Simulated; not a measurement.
Worked example: self-consistent single point of InP (R3m, 2 atoms in the cell) in the unnamed code.

Method: LDA (PW92), default PAW files made with PBE (plane waves; the unnamed code).

The change in words: lattice scaled by 0.98; basis.ecutrho_ratio: default → 3. Reference geometry:
```
InP
1.0
    0.00000     2.92619     2.92619
    2.92619     0.00000     2.92619
    2.92619     2.92619     0.00000
In P
1 1
Direct
  0.00493   0.00493   0.00493
  0.25000   0.25000   0.25000
```

Reference input (self-consistent single point, DFT, LDA (PW92), plane waves, default PAW files made with PBE): basis.ecutwfc = 420 eV; kpoints.mp_grid.grid = 7 7 7; hamiltonian.xc = lda; hamiltonian.pseudopotentials = {kind: paw} (the program's default PAW files); scf.occupations.method = fermi_dirac; scf.occupations.width = 0.02 eV. This run's input differs from it in these lines:

Input for the unnamed code:
```diff
@@ -2,5 +2,5 @@
   lattice:
-    - [0.000000, 2.926195, 2.926195]
-    - [2.926195, 0.000000, 2.926195]
-    - [2.926195, 2.926195, 0.000000]
+    - [0.000000, 2.867671, 2.867671]
+    - [2.867671, 0.000000, 2.867671]
+    - [2.867671, 2.867671, 0.000000]
   atoms:
@@ -10,2 +10,3 @@
   ecutwfc: 420.0
+  ecutrho_ratio: 3
 kpoints:
```

Output, abridged:

```
SCF iter   1: F=—  HF=-6183.520303 eV  |F-HF|=—  |Δ(HF+E_count)|=         —  Δρ=8.20e-3  dr2=3.02e-2  ethr=1.77e-3  ⟨swp⟩=6.2  Hψ=3886  notcnv=0
all-band conjugate gradients solve this SCF's bands
preconditioner: auto → none
SCF iter   2: F=—  HF=-6183.509940 eV  |F-HF|=—  |Δ(HF+E_count)|=   1.04e-2  Δρ=2.58e-3  dr2=1.68e-3  ethr=1.68e-4  ⟨swp⟩=3.4  Hψ=1472  notcnv=0
SCF iter   3: F=—  HF=-6183.509529 eV  |F-HF|=—  |Δ(HF+E_count)|=   4.11e-4  Δρ=7.62e-4  dr2=2.55e-4  ethr=9.31e-6  ⟨swp⟩=2.6  Hψ=1183  notcnv=0
SCF iter   4: F=—  HF=-6183.509469 eV  |F-HF|=—  |Δ(HF+E_count)|=   6.03e-5  Δρ=2.52e-4  dr2=1.96e-5  ethr=1.42e-6  ⟨swp⟩=3.0  Hψ=1017  notcnv=0
SCF iter   5: F=—  HF=-6183.509465 eV  |F-HF|=—  |Δ(HF+E_count)|=   4.36e-6  Δρ=2.40e-5  dr2=2.04e-7  ethr=1.09e-7  ⟨swp⟩=3.0  Hψ=1033  notcnv=0
SCF iter   6: F=-6183.509465 eV  HF=-6183.509465 eV  |F-HF|=1.18e-9  |Δ(HF+E_count)|=   3.07e-9  Δρ=2.20e-6  dr2=1.84e-9  ethr=5.56e-10  ⟨swp⟩=7.0  Hψ=2814  notcnv=0
SCF 1 converged in 6 iterations: F = -6183.509465 eV  dr2 = 1.84e-9
Free energy (F): -6183.509465 eV
Internal energy: -6183.509465 eV  (E = F + TS)
E sigma→0 (E₀):  -6183.509465 eV
Fermi energy:    8.054373 eV
--- Forces (eV/Å), atoms counted from 1 ---
  atom   1  In    -0.29004396    -0.29004396    -0.29004396
  atom   2  P      0.29004618     0.29004618     0.29004618
--- Stress (GPa, compression-positive) ---
        3.845686       1.076623       1.076623
        1.076623       3.845686       1.076623
        1.076623       1.076623       3.845686
  P = ⅓ Tr σ = 3.8457 GPa (38.457 kbar)
  The stress holds the Pulay correction, which leaves out the density cutoff's part. Without it, at fixed plane waves, as pw.x and ABINIT print it …
settings of this run that can trade accuracy for cost: basis.ecutrho_ratio < 4. Do not mix this run's numbers with those of runs without the same settings …
```

The run converged in 6 iterations. Against the reference run the free energy goes up by 12.6 meV/atom, the pressure goes from -0.85 to 3.85 GPa, the largest force goes from 0.437 to 0.502 eV/Å and the gap on the mesh goes from 0.451 to 0.779 eV. The full log also holds: “WARN basis.ecutrho_ratio = 3 (ecutrho = 1260 eV) is below the records' recommended cutoff”.

The starting cell has typed, rounded lattice constants, without a prior relaxation at this level. Its lattice was rescaled by up to half a per cent. One atom was moved a little off its site on purpose. For this run, on top of that: lattice scaled by 0.98. The unnamed code's pressure includes its estimate of the finite-basis (Pulay) stress. The cutoff lies below the one recommended for these files.
